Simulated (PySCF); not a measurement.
Gas-phase reaction: 2 BF₃ + N₂H₂ + 2 H₂ ⇌ 2 BF₃.NH₃

Energies from PySCF, thermal terms from the rigid-rotor harmonic-oscillator model, ideal gas at 1 bar. † marks an energy on the PBE0/def2-TZVP geometry and frequencies; other levels use their own. CCSD(T) freezes the core. 6-31G* has spherical d functions here. All species are closed-shell singlets. B3LYP is the form with VWN-RPA correlation. Adducts (BF₃.NH₃) have no counterpoise correction, and HF, PBE, BLYP, B3LYP and PBE0 lack dispersion. BF₃.NH₃: computed as isolated molecules; such fragments, hydroxides, amides, oligomers or adducts are transient or little studied in the gas. CCSD(T) isn't extrapolated to the basis-set limit; its ΔH°(298 K) is -453.3 kJ in def2-SVP and -454.4 kJ in def2-TZVPP. The harmonic model lacks anharmonicity and excited electronic states, which grow with temperature; levels with a mode under 35 cm⁻¹ are left out. Internal rotation in BF₃.NH₃ is treated as a harmonic vibration of one conformer, which makes the entropy rough.

ΔH° and ΔS° at 298 K: B3LYP/6-31G* -406 kJ, -384 J/K; B3LYP/def2-TZVP† -417 kJ, -386 J/K; BLYP/def2-TZVP† -369 kJ, -386 J/K; CCSD(T)/def2-TZVPP† -454 kJ, -386 J/K.

Question: With the heat capacities included, give log10 K (1 bar) at 1200, 1600, 1800, 2000, 2500 K from B3LYP/6-31G*, B3LYP/def2-TZVP†, BLYP/def2-TZVP†, CCSD(T)/def2-TZVPP†.

Answer: 
```
T (K)  B3LYP/6-31G*  B3LYP/def2-TZVP†  BLYP/def2-TZVP†  CCSD(T)/def2-TZVPP†
-----  ------------  ----------------  ---------------  -------------------
1200           -2.4              -2.1             -4.1                 -0.4
1600           -6.7              -6.5             -8.0                 -5.2
1800           -8.1              -7.9             -9.3                 -6.8
2000           -9.2              -9.0            -10.3                 -8.0
2500          -11.1             -11.0            -12.0                -10.2
```
